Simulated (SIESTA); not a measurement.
SIESTA 5.4.2, DFT, PBE, numerical atomic orbitals DZP, PseudoDojo PBE standard norm-conserving (rewritten from UPF to PSML): AlCu(PSe3)2 (from the phase in space group 146, mp-1228984) (AlP2CuSe6), 10 atoms, spin-polarised from a ferromagnetic start (1 μB on Cu), ending non-magnetic. Basis and mesh were picked for this test and aren't claimed converged.

```
Quantity                                                 Result
------------------------  -------------------------------------
cell                      7.82, 7.82, 7.82 Å; 47.4, 47.4, 47.4°
task                                                        scf
k mesh                                                    4×4×4
PAO.BasisSize                                               DZP
PAO.EnergyShift                                         0.01 Ry
MeshCutoff                                               300 Ry
ElectronicTemperature                                     300 K
MaxSCFIterations                                            200
SCF.DM.Tolerance                                         0.0001
Spin                                                  polarized
Diag.ParallelOverK                                         true
SolutionMethod                                 diagon (default)
Diag.Algorithm                     Divide-and-Conquer (default)
SCF.Mix                                   Hamiltonian (default)
SCF.H.Tolerance                              0.001 eV (default)
SCF.Mixer.Variant                              stable (default)
k-points (for each spin)                                     44
basis orbitals                                              166
electrons                                                   128
real-space mesh                                        80×80×80
```

One run each.

All on 2 ranks. Base settings, kept where nothing else is said: SCF.Mixer.Method = Pulay, SCF.Mixer.Weight = 0.25, SCF.Mixer.History = 6, SCF.Mixer.Restart = 0 (default), SCF.Mix.Spin = all (default). The settings tried:
- SCF.Mixer.Weight = 0.05
- SCF.Mixer.Restart = 15
- SCF.Mix.Spin = sum
- the base settings
- SCF.Mixer.Weight = 0.02
- SCF.Mixer.Weight = 0.01
- SCF.Mixer.Weight = 0.8
- SCF.Mixer.Weight = 0.15
- SCF.Mixer.History = 2
- SCF.Mixer.Weight = 0.5
- SCF.Mixer.Weight = 0.35
- SCF.Mixer.Method = linear

Q: Name the extremes by SCF iterations: fewest, most, and any that don't converge.

A: Fewest SCF iterations, with those close behind: SCF.Mixer.Weight = 0.35 (16); SCF.Mixer.History = 2 (17); SCF.Mixer.Weight = 0.5 (17). Most among those that reach the base run's result: SCF.Mixer.Weight = 0.01 (81). All converged.

| setting | SCF iterations | end |
|---|---|---|
| SCF.Mixer.Weight = 0.35 | 16 | converged |
| SCF.Mixer.History = 2 | 17 | converged |
| SCF.Mixer.Weight = 0.5 | 17 | converged |
| the base settings | 21 | converged |
| SCF.Mixer.Weight = 0.15 | 21 | converged |
| SCF.Mixer.Restart = 15 | 22 | converged |
| SCF.Mix.Spin = sum | 23 | converged |
| SCF.Mixer.Weight = 0.8 | 24 | converged |
| SCF.Mixer.Weight = 0.05 | 25 | converged |
| SCF.Mixer.Method = linear | 27 | converged |
| SCF.Mixer.Weight = 0.02 | 30 | converged |
| SCF.Mixer.Weight = 0.01 | 81 | converged |
